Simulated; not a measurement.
Worked example: self-consistent single point of SiRu (I4_1md, 4 atoms in the cell) in the unnamed code.

Level of theory: LDA (PW92) with spin-orbit coupling, default PAW files made with PBE (plane waves; the unnamed code).

```
CELL_PARAMETERS angstrom
     -1.61562     1.61562     5.46970
      1.61562    -1.61562     5.46970
      1.61562     1.61562    -5.46970
ATOMIC_POSITIONS crystal
  Ru 0.75000 0.75000 0.00000
  Ru 0.50000 0.00000 0.50000
  Si 0.16600 0.16600 0.00000
  Si 0.91600 0.41600 0.50000
```

Reference input (self-consistent single point, DFT, PBE, plane waves, default PAW files): kpoints.mp_grid.grid = 14 14 14; hamiltonian.xc = pbe; hamiltonian.pseudopotentials = {kind: paw} (the program's default PAW files); scf.occupations.method = fermi_dirac; scf.occupations.width = 0.1 eV. This run's input differs from it in these lines:

Input for the unnamed code:
```diff
@@ -13,4 +13,7 @@
 hamiltonian:
-  xc: pbe
+  xc: lda
   pseudopotentials: { kind: paw }
+magnetization:
+  noncollinear: true
+  spin_orbit: true
 scf:
```

Output, abridged:

```
SCF iter   1: F=—  HF=-12740.651410 eV  |F-HF|=—  |Δ(HF+E_count)|=         —  Δρ=1.10e-1  dr2=8.58e0  dr2_m=0.00e0 (ungated)  ethr=3.10e-3  |M|=0.00e0 ∫|m|=0.00e0 μB  |m|>n=0.0e0 m-floor=0.0e0 τ_xc=0.0e0  β_m=0.30  ⟨swp⟩=6.0  Hψ=52014  notcnv=0
all-band conjugate gradients solve this SCF's bands
preconditioner: auto → Kerker (q_TF=auto, 2.571 Å⁻¹)
spin=Noncollinear: Kerker preconditioning applied to the charge; magnetization (m_x, m_y, m_z) channels mix plain (no charge-response kernel on spin).
   [... lines left out ...]
SCF iter   7: F=—  HF=-12738.856399 eV  |F-HF|=—  |Δ(HF+E_count)|=   1.50e-6  Δρ=3.49e-5  dr2=8.31e-7  dr2_m=0.00e0 (ungated)  ethr=2.24e-8  |M|=0.00e0 ∫|m|=0.00e0 μB  |m|>n=0.0e0 m-floor=0.0e0 τ_xc=0.0e0  β_m=0.98  ⟨swp⟩=2.8  Hψ=20950  notcnv=0  defer=16
SCF iter   8: F=-12738.856399 eV  HF=-12738.856399 eV  |F-HF|=1.09e-8  |Δ(HF+E_count)|=   2.02e-7  Δρ=5.26e-6  dr2=1.57e-8  dr2_m=0.00e0 (ungated)  ethr=2.50e-10  |M|=0.00e0 ∫|m|=0.00e0 μB  |m|>n=0.0e0 m-floor=0.0e0 τ_xc=0.0e0  ⟨swp⟩=6.3  Hψ=47051  notcnv=0
SCF 1 converged in 8 iterations: F = -12738.856399 eV  dr2 = 1.57e-8
Magnetization: |M| = 0.0000 μB,  M = (+0.0000, +0.0000, +0.0000) μB
Absolute magnetization: 0.0000 μB (∫|m|)
  site 0: m = (+0.0000, +0.0000, +0.0000) μB, |m| = 0.0000 μB  (R = 1.00 Å)
  site 1: m = (+0.0000, +0.0000, +0.0000) μB, |m| = 0.0000 μB  (R = 1.00 Å)
  site 2: m = (+0.0000, +0.0000, +0.0000) μB, |m| = 0.0000 μB  (R = 1.00 Å)
  site 3: m = (+0.0000, +0.0000, +0.0000) μB, |m| = 0.0000 μB  (R = 1.00 Å)
Free energy (F): -12738.856399 eV
Internal energy: -12738.774878 eV  (E = F + TS)
E sigma→0 (E₀):  -12738.815638 eV
Entropy (-TS):   -0.081521 eV (-20.380 meV/atom)
Fermi energy:    15.961508 eV
--- Forces (eV/Å), atoms counted from 1 ---
  atom   1  Ru    -0.00000000    -0.00000000     0.11529733
  atom   2  Ru     0.00000000    -0.00000000     0.11529733
   [... lines left out ...]
  atom   4  Si     0.00000000    -0.00000000    -0.11528986
--- Stress (GPa, compression-positive) ---
      -16.984967      -0.000000      -0.000000
       -0.000000     -16.984967       0.000000
        0.000000       0.000000      -7.234813
  P = ⅓ Tr σ = -13.7349 GPa (-137.349 kbar)
  The stress holds the Pulay correction. Without it, at fixed plane waves, as pw.x and ABINIT print it: P = -13.7710 GPa
```

The run converged in 8 iterations. Against the reference run the pressure goes from -4.07 to -13.73 GPa and the largest force goes from 0.095 to 0.115 eV/Å.

The starting cell was generated: these elements placed on a structure prototype, without a prior relaxation; it need not be a known phase or ordering of this composition. With a pressure of about -14 GPa the cell is away from its equilibrium volume at this level. The unnamed code's pressure includes its estimate of the finite-basis (Pulay) stress.

Cost on one core of a shared machine: roughly 2 min.
